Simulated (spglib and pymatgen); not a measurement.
## SnPt in P6₃/mmc

Space group P6₃/mmc (No. 194); a = 4.144 Å, b = 4.144 Å, c = 5.476 Å, α = 90.00°, β = 90.00°, γ = 120.00°

```
atom  site  symmetry       x       y       z
----  ----  --------  ------  ------  ------
Sn      2c      -6m2  0.3333  0.6667  0.2500
Pt      2a      -3m.  0.0000  0.0000  0.0000
```

### Question
Do the factor-group analysis of the Γ-point phonons.

### Answer
Point group 6/mmm, 4 atoms in the primitive cell, 12 modes. Γ = B1g + E2g + 2A2u + B2u + 2E1u + E2u. Acoustic: A2u + E1u. IR active: A2u + E1u. Raman active: E2g. Silent: B1g + B2u + E2u. (Labels as in phonopy's character tables, standard setting.)

Structure: Materials Project mp-19856, relaxed with DFT. (spglib and pymatgen; tolerance 0.01 Å.)
